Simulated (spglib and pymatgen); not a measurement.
## YbH$_{3}$ in Fm-3m

Space group Fm-3m (No. 225); a = b = c = 5.2099 Å, α = β = γ = 90.00°

```
atom  site  symmetry       x       y       z
----  ----  --------  ------  ------  ------
Yb      4a      m-3m  0.0000  0.0000  0.0000
H       8c      -43m  0.2500  0.2500  0.2500
H       4b      m-3m  0.5000  0.5000  0.5000
```

Q: Describe the stacking of atomic layers parallel to (111) and the surface mesh of an ideal cut.

A: Surface mesh 3.684 Å × 3.684 Å, angle 120.0°, area 11.75 Å². The stacking repeats (up to a lateral shift) every 3.008 Å. Layers (atoms within 0.1 Å grouped), per mesh:

```tsv
layer	height (Å)	atoms	gap to next (Å)
1	0.00	H	0.75
2	0.75	H	0.75
3	1.50	Yb	0.75
4	2.26	H	0.75
```

Structure: Materials Project mp-634930, relaxed with DFT. (spglib and pymatgen; tolerance 0.01 Å.)
